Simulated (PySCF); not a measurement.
Cartesian coordinates (Å):
SMILES: C=[SiH][N]C
```xyz
10

C     -1.9228    -0.1786    -0.3430
Si    -0.6815     0.9906     0.1487
N      0.9056     0.7230     0.3418
C      1.6831    -0.4574     0.1773
H     -2.9689     0.0918    -0.4471
H     -1.6895    -1.2154    -0.5613
H     -1.1421     2.3656     0.4131
H      2.2043    -0.6873     1.1156
H      1.1352    -1.3578    -0.1338
H      2.4766    -0.2746    -0.5590
```
Charge 0, spin multiplicity 2.

Q: What dipole moment, highest occupied spin orbital and total energy does PBE0-D3(BJ)/def2-TZVP (PySCF 2.14.0) give?

A: 
- dipole moment: 1.82 D
- highest occupied spin orbital: -6.78 eV
- total energy: -11531.04 eV
